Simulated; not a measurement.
# The 1T-GeClBr bilayer (AA) between two gates, part 3 of 3

How do the bands of the 1T-GeClBr bilayer (AA) follow a displacement field between two gates?

Plane-wave DFT, r2SCAN-D4, built-in PAW.

So far, gap on the k-mesh (eV): step 2 (relaxation) 2.60; step 3 (band structure, k-mesh 30×30×1, displacement field 0) 2.60; step 4 (band structure, k-mesh 30×30×1, displacement field 1.81 V/nm) 2.30; step 5 (band structure, k-mesh 30×30×1, displacement field -1.81 V/nm) 2.78; step 6 (band structure, k-mesh 30×30×1, displacement field 3.62 V/nm) 2.00.

### 7. Gated layer, displacement field -3.62 V/nm

The input, input.yaml:

```yaml
crystal:
  lattice:
    - [3.9569427701, 0.0, 0.0]
    - [-1.978471385, 3.4268129602, 0.0]
    - [0.0, 0.0, 47.7869944595]
  atoms:
    - { symbol: Br, position: [0.6666666667, 0.3333333333, 0.402829268] }
    - { symbol: Ge, position: [0.0, 0.0, 0.43745346] }
    - { symbol: Cl, position: [0.3333333333, 0.6666666667, 0.4676564155] }
    - { symbol: Br, position: [0.6666666667, 0.3333333333, 0.5323344003] }
    - { symbol: Ge, position: [0.0, 0.0, 0.5669239966] }
    - { symbol: Cl, position: [0.3333333333, 0.6666666667, 0.597170732] }
  periodic: [true, true, false]
  symmetry: { detect: true }
kpoints:
  mp_grid: { grid: [30, 30, 1] }
  band_path:
    path: [[0, 0, 0], [0.5, 0, 0], [0.33333333, 0.33333333, 0], [0, 0, 0]]
    npoints: 16
hamiltonian:
  xc: r2scan
  dispersion: d4
scf:
  occupations: { method: fermi_dirac, width: 0.05 }
  convergence: { dr2_threshold: 1.0e-10 }
output:
  forces: true
  eigenvalues: true
  dos: { projected: true, e_range: [-3, 3], de: 0.01 }
  write_potential: true
  write_density: true
  volumetric_format: npy
  elf: true
external_charges:
  - { charge: 0, barrier: 10, axis: 3, height: 31.537, sigma: 0.25 }
  - { charge: 0.027119, axis: 3, height: 33.037, sigma: 0.42 }
  - { charge: 0, barrier: 10, axis: 3, height: 16.25, sigma: 0.25 }
  - { charge: -0.027119, axis: 3, height: 14.75, sigma: 0.42 }
```

Run with:

```sh
dft run input.yaml --threads 4 --pin off --max-ram 12288MiB --backend cpu --events-out ev --progress --plain --runs-dir out
```

Numbers of over 12 decimals in the logs are rounded to 6 here.

Output:

```text
[...]
Crystal: 6 atoms, lattice volume = 647.977 Å³
Basis set: ecut = 500 eV, 16417 PW (Γ), exchange–correlation on 120×120×1440 points (64 copies of the dense FFT grid, shifted against one another)
Bands: 34, of which v1, the nominal top of the filled ones, is band 28 counted from 1 (27 counted from 0)
Symmetry: 6 space group operations
[...]
k-points: 91 of 900 (time reversal used)
[...]
--- Band table (eV; the first three rows and the last of 91) ---
  k-point 0: bands = [... 24 lower, -7.9801, -7.9801, -7.6364, -7.1177, -4.2263, -3.8848, -3.0385, -3.0385, ... 2 higher]
  k-point 1: bands = [... 24 lower, -8.0353, -7.9837, -7.5832, -7.0916, -4.1856, -3.8448, -3.0454, -3.0257, ... 2 higher]
  k-point 2: bands = [... 24 lower, -8.1704, -7.9943, -7.4660, -7.0283, -4.0739, -3.7345, -3.0609, -2.9883, ... 2 higher]
  k-point 90: bands = [... 24 lower, -8.6183, -8.4380, -7.1892, -6.7975, -2.5366, -2.3571, -2.0851, -1.9134, ... 2 higher]
[key lines of the parts left out:]
SCF converged after 13 iterations
Free energy (F): -16363.002008 eV
Fermi energy:    -5.413612 eV
```

Wall time 3.2 min (4 threads of Arm Neoverse V1, shared host); peak memory 3.2 GiB.

The gap, the smaller of path and mesh, is 2.560 eV.

### 8. Gated layer, displacement field 5.43 V/nm

input.yaml: that of step 7 with these lines changed.

```diff
@@ -35,4 +35,4 @@
   - { charge: 0, barrier: 10, axis: 3, height: 31.537, sigma: 0.25 }
-  - { charge: 0.027119, axis: 3, height: 33.037, sigma: 0.42 }
+  - { charge: -0.040679, axis: 3, height: 33.037, sigma: 0.42 }
   - { charge: 0, barrier: 10, axis: 3, height: 16.25, sigma: 0.25 }
-  - { charge: -0.027119, axis: 3, height: 14.75, sigma: 0.42 }
+  - { charge: 0.040679, axis: 3, height: 14.75, sigma: 0.42 }
```

Output:

```text
[...]
Crystal: 6 atoms, lattice volume = 647.977 Å³
Basis set: ecut = 500 eV, 16417 PW (Γ), exchange–correlation on 120×120×1440 points (64 copies of the dense FFT grid, shifted against one another)
Bands: 34, of which v1, the nominal top of the filled ones, is band 28 counted from 1 (27 counted from 0)
Symmetry: 6 space group operations
[...]
k-points: 91 of 900 (time reversal used)
[...]
--- Band table (eV; the first three rows and the last of 91) ---
  k-point 0: bands = [... 24 lower, -7.9864, -7.7781, -7.7781, -6.8675, -4.7525, -3.5584, -3.5584, -3.5380, ... 2 higher]
  k-point 1: bands = [... 24 lower, -7.9849, -7.8017, -7.7793, -6.8339, -4.7114, -3.5757, -3.5455, -3.4894, ... 2 higher]
  k-point 2: bands = [... 24 lower, -8.0241, -7.8202, -7.7835, -6.7517, -4.5976, -3.5986, -3.5081, -3.3757, ... 2 higher]
  k-point 90: bands = [... 24 lower, -8.2495, -8.2149, -7.6943, -6.4727, -3.0489, -2.8216, -2.4290, -1.7782, ... 2 higher]
[key lines of the parts left out:]
SCF converged after 15 iterations
Free energy (F): -16362.907576 eV
Fermi energy:    -5.509856 eV
```

Elapsed: 3.5 min, on 4 threads; peak memory 3.2 GiB; 14 min of CPU time.

The gap, the smaller of path and mesh, is 1.697 eV.

### 9. The series together

This step: plane-wave DFT, r2SCAN-D4, built-in PAW; response to a displacement field between two gates.

The potential behind each gate is read from every run and counted from the uncharged case.

This step gave:

```
electrostatic distance between the gates : 9.326 Å
geometric distance between the gates     : 18.29 Å
```

Electron's potential behind the upper gate less behind the lower, less the value without field. The step of the electron's potential energy between the gates by displacement field D/eps0:

```
displacement field D/eps0 (V/nm)  step of the electron's potential energy between the gates (eV)
                           -3.62                                                           -3.38
                           -1.81                                                           -1.69
                            0.00                                                               0
                            1.81                                                            1.69
                            3.62                                                            3.37
                            5.43                                                            5.06
```

The smaller of the gaps on the path and on the k-mesh, counted as 0 under 0.03 eV. Gap against displacement field D/eps0:

```
displacement field D/eps0 (V/nm)  gap (eV)
                           -3.62      2.56
                           -1.81      2.78
                            0.00      2.60
                            1.81      2.30
                            3.62      2.00
                            5.43      1.70
```

By hand: 5.43 V/nm over the 18.29 Å between the sheets would give 9.93 V in vacuum; the run has 5.06 V, as over 9.32 Å.

### 10. Varying the input: scf.lower_state_search = "light"

This step: plane-wave DFT, r2SCAN-D4, built-in PAW.

A run with a changed input: it repeats the earlier run at 1.81 V/nm with scf.lower_state_search to light.

input.yaml, the sections that differ from step 8:

```yaml
scf:
  occupations: { method: fermi_dirac, width: 0.05 }
  convergence: { dr2_threshold: 1.0e-10 }
  lower_state_search: light
output:
  forces: true
  eigenvalues: true
  write_potential: true
  write_density: true
  volumetric_format: npy
external_charges:
  - { charge: 0, barrier: 10, axis: 3, height: 31.537, sigma: 0.25 }
  - { charge: -0.01356, axis: 3, height: 33.037, sigma: 0.42 }
  - { charge: 0, barrier: 10, axis: 3, height: 16.25, sigma: 0.25 }
  - { charge: 0.01356, axis: 3, height: 14.75, sigma: 0.42 }
# crystal, kpoints, hamiltonian: as in step 8
```

Output:

```text
[...]
Crystal: 6 atoms, lattice volume = 647.977 Å³
Basis set: ecut = 500 eV, 16417 PW (Γ), exchange–correlation on 120×120×1440 points (64 copies of the dense FFT grid, shifted against one another)
Bands: 34, of which v1, the nominal top of the filled ones, is band 28 counted from 1 (27 counted from 0)
Symmetry: 6 space group operations
[...]
k-points: 91 of 900 (time reversal used)
[...]
SCF iter   1: F=—  HF=-16363.051896 eV  |F-HF|=—  |Δ(HF+E_count)|=         —  Δρ=3.40e-3  dr2=4.68e-1  dr2_τ=1.38e-2  ethr=1.77e-3  ⟨swp⟩=17.9  Hψ=24825  notcnv=0
[...]
SCF iter  13: F=-16363.010512 eV  HF=-16363.010512 eV  |F-HF|=1.71e-10  |Δ(HF+E_count)|=  4.07e-10  Δρ=4.91e-8  dr2=2.49e-11  dr2_τ=1.42e-12  ethr=1.00e-12  ⟨swp⟩=18.7  Hψ=27145  notcnv=0
SCF 1 converged in 13 iterations: F = -16363.010512 eV  dr2 = 2.49e-11
[...]
SCF converged after 13 iterations
Free energy (F): -16363.010512 eV
[...]
Internal energy: -16363.010512 eV  (E = F + TS)
E sigma→0 (E₀):  -16363.010512 eV
Fermi energy:    -5.466723 eV
[...]
--- Forces (eV/Å), atoms and charges each counted from 1 ---
  atom   1  Br     0.00000000     0.00000000    -0.02221567
  atom   2  Ge     0.00000000     0.00000000     0.08453758
  atom   3  Cl    -0.00000000    -0.00000000    -0.04174602
  atom   4  Br     0.00000000     0.00000000    -0.03937287
  atom   5  Ge     0.00000000     0.00000000     0.08054929
  atom   6  Cl    -0.00000000    -0.00000000    -0.05119461
  external charge   1     0.00000000     0.00000000     0.01022973
  external charge   2     0.00000000     0.00000000    -0.00122704
  external charge   3     0.00000000     0.00000000    -0.02078562
  external charge   4     0.00000000     0.00000000     0.00122650
  max |Σ_I F_I| component, the external charges' with the atoms': 1.27e-6 eV/Å
--- Band table (eV; the first three rows and the last of 91) ---
  k-point 0: bands = [... 24 lower, -7.9884, -7.9884, -7.8359, -7.0716, -4.4088, -3.7970, -3.2149, -3.2149, ... 2 higher]
  k-point 1: bands = [... 24 lower, -8.0519, -7.9906, -7.7664, -7.0444, -4.3675, -3.7576, -3.2225, -3.2020, ... 2 higher]
  k-point 2: bands = [... 24 lower, -8.1720, -7.9976, -7.6426, -6.9761, -4.2536, -3.6494, -3.2391, -3.1646, ... 2 higher]
  k-point 90: bands = [... 24 lower, -8.5186, -8.4285, -7.3564, -6.7263, -2.7140, -2.4924, -2.0855, -2.0162, ... 2 higher]
```

Elapsed: 3.2 min, on 4 threads; peak memory 3.2 GiB.

This step gave:

```yaml
gap_on_the_k_mesh: 2.301 eV
gap_along_the_path: 2.301 eV
smallest_direct_gap_along_the_path: 2.663 eV
gap_the_smaller_of_path_and_mesh: 2.301 eV
potential_beyond_the_upper_barrier_and_gate_less_the_barrier_from_the_fermi_level: 6.608 eV
```

The electronic bands at the labelled points (eV, zero at the Fermi level of the run, which the smearing sets inside the gap):

```
  point  band 25  band 26  band 27  band 28  band 29  band 30  band 31  band 32
      Γ    -2.52    -2.52    -2.37    -1.60     1.06     1.67     2.25     2.25
halfway    -2.91    -2.66    -1.95    -1.33     1.77     2.42     2.74     2.84
      M    -3.02    -2.81    -2.40    -1.83     2.00     2.62     3.03     3.29
halfway    -3.05    -2.94    -2.05    -1.46     2.53     2.87     3.14     3.35
      K    -3.05    -2.96    -1.89    -1.26     2.75     2.97     3.38     3.45
halfway    -2.98    -2.79    -1.84    -1.25     2.22     2.50     2.84     2.95
      Γ    -2.52    -2.52    -2.37    -1.60     1.06     1.67     2.25     2.25
```

Force by atom:

```
atom  x (eV/Å)  y (eV/Å)  z (eV/Å)    size
 Br1    0.0000    0.0000   -0.0222  0.0222
 Ge2    0.0000    0.0000    0.0845  0.0845
 Cl3    0.0000    0.0000   -0.0417  0.0417
 Br4    0.0000    0.0000   -0.0394  0.0394
 Ge5    0.0000    0.0000    0.0805  0.0805
 Cl6    0.0000    0.0000   -0.0512  0.0512
```

```
                                                                                quantity  this run  earlier run  difference
                                                                 gap along the path (eV)     2.301        2.301           0
                                                 smallest direct gap along the path (eV)     2.663        2.663           0
                                                                  gap on the k-mesh (eV)     2.301        2.301           0
potential beyond the upper barrier and gate, less the barrier, from the Fermi level (eV)     6.608        6.608           0
```

Nothing in the table moves by 0.01 in its unit.

### 11. Outcome

```json
{"gap with uncharged gates": "2.60 eV", "electrostatic distance between the gates": "9.33 Å", "geometric distance between the gates": "18.3 Å", "gap at 5.43 V/nm": "1.70 eV"}
```

What this shows: The gap goes from 2.60 to 1.70 eV at 5.4 V/nm. The layers screen the field: the voltage is that of a vacuum gap 9.0 Å narrower than the real distance. The gates are charged sheets behind model barriers, not atoms. Gaps are the smaller of those on the path and on the mesh; band edges between these points would make them smaller still. Spin-orbit coupling is left out.

[Logs are printed without paths, hosts, clocks, repeated set-up lines and the standing remarks that a program may print on its own settings, such as how far it seeks lower states.]

[Hosts, paths, dates, database ids (printed as entryN), source tags and the programs' standing remarks are cut or masked in the printed files.]

[Maps of the electrostatic potential energy from the program leave out the sawtooth potential of an applied field or a dipole correction, so their vacuum need not be flat; planar profiles and work functions include it.]
